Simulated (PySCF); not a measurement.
SMILES c1cc[te]c1 (C4H4Te), B3LYP/def2-SVP optimised geometry.

```
9

C      1.01     0.03     0.00
C      0.07     1.12     0.00
C     -1.26     0.82     0.00
Te    -1.58    -1.24     0.00
C      0.51    -1.24     0.00
H      2.08     0.22     0.00
H      0.41     2.16     0.00
H     -2.08     1.54     0.00
H      1.10    -2.16     0.00
```

Density from PySCF 2.14.0 with B3LYP/def2-TZVP, def2 effective core potentials past Kr at that geometry. The core electrons that the potentials of Te replace are not part of the density.

Minimum of the electron density along straight lines between bonded atoms, close to the bond critical point (lines longer than 1.1 times the sum of covalent radii, or with two minima, are not listed):

```json
[
 {"bond": "C1–C2", "length / Å": "1.442", "ρ at the minimum / e bohr⁻³": "0.291", "∇²ρ there / e bohr⁻⁵": "-0.81", "position (fraction from the first atom)": "0.50"},
 {"bond": "C2–C3", "length / Å": "1.363", "ρ at the minimum / e bohr⁻³": "0.331", "∇²ρ there / e bohr⁻⁵": "-0.96", "position (fraction from the first atom)": "0.49"},
 {"bond": "C3–Te4", "length / Å": "2.087", "ρ at the minimum / e bohr⁻³": "0.127", "∇²ρ there / e bohr⁻⁵": "0.02", "position (fraction from the first atom)": "0.48"},
 {"bond": "C1–C5", "length / Å": "1.363", "ρ at the minimum / e bohr⁻³": "0.331", "∇²ρ there / e bohr⁻⁵": "-0.96", "position (fraction from the first atom)": "0.49"},
 {"bond": "Te4–C5", "length / Å": "2.087", "ρ at the minimum / e bohr⁻³": "0.127", "∇²ρ there / e bohr⁻⁵": "0.02", "position (fraction from the first atom)": "0.52"},
 {"bond": "C1–H6", "length / Å": "1.095", "ρ at the minimum / e bohr⁻³": "0.278", "∇²ρ there / e bohr⁻⁵": "-0.97", "position (fraction from the first atom)": "0.65"},
 {"bond": "C2–H7", "length / Å": "1.095", "ρ at the minimum / e bohr⁻³": "0.278", "∇²ρ there / e bohr⁻⁵": "-0.97", "position (fraction from the first atom)": "0.65"},
 {"bond": "C3–H8", "length / Å": "1.090", "ρ at the minimum / e bohr⁻³": "0.280", "∇²ρ there / e bohr⁻⁵": "-0.98", "position (fraction from the first atom)": "0.65"},
 {"bond": "C5–H9", "length / Å": "1.090", "ρ at the minimum / e bohr⁻³": "0.280", "∇²ρ there / e bohr⁻⁵": "-0.98", "position (fraction from the first atom)": "0.65"}
]
```
